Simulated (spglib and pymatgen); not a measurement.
**Y$_{2}$Ge$_{2}$O$_{7}$ in Fd-3m**

Space group Fd-3m, origin choice 1 (No. 227); a = b = c = 9.9202 Å, α = β = γ = 90.00°

```tsv
atom	site	symmetry	x	y	z
Y	16d	.-3m	0.6250	0.6250	0.6250
Ge	16c	.-3m	0.1250	0.1250	0.1250
O	48f	2.mm	0.0000	0.0000	0.2016
O	8b	-43m	0.5000	0.5000	0.5000
```

### Question
Decompose the zone-centre vibrations into irreducible representations and say which are IR or Raman active.

### Answer
Point group m-3m, 22 atoms in the primitive cell, 66 modes. Γ = A1g + Eg + 2T1g + 4T2g + 3A2u + 3Eu + 8T1u + 4T2u. Acoustic: T1u. IR active: 7T1u. Raman active: A1g + Eg + 4T2g. Silent: 2T1g + 3A2u + 3Eu + 4T2u. (Labels as in phonopy's character tables, standard setting.)

The structure is the DFT-relaxed one (GGA, GGA+U or r2SCAN) of Materials Project entry mp-769396. (spglib and pymatgen; tolerance 0.01 Å.)
